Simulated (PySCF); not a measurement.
Gas-phase reaction: 2 BHCl2 ⇌ BH2 + Cl + BCl3

Computed with PySCF (xtb for GFN2) and rigid-rotor harmonic-oscillator thermochemistry at 1 bar. † marks an energy on the PBE0/def2-TZVP geometry and frequencies; other levels use their own. CCSD(T) freezes the core. 6-31G* has spherical d functions here. Open shells (unrestricted): BH2 (multiplicity 2), Cl (multiplicity 2); the rest are closed-shell singlets. GFN2 has no spin-polarisation term. Spin-orbit splitting is ignored; it lowers the true energy and changes the entropy of Cl. B3LYP is the form with VWN-RPA correlation. CCSD(T) isn't extrapolated to the basis-set limit.

```
level              ΔH°(298 K), kJ
-----------------  --------------
B3LYP/def2-TZVP†                …
CCSD(T)/def2-SVP†             520
GFN2-xTB                        …
HF/6-31G*                     408
HF/def2-TZVP†                   …
PBE0/def2-SVP†                543
PBE0/def2-TZVP                539
```

Question: Fill in the missing entries.

Answer: 
- B3LYP/def2-TZVP†, ΔH°(298 K), kJ: 526
- GFN2-xTB, ΔH°(298 K), kJ: 581
- HF/def2-TZVP†, ΔH°(298 K), kJ: 407
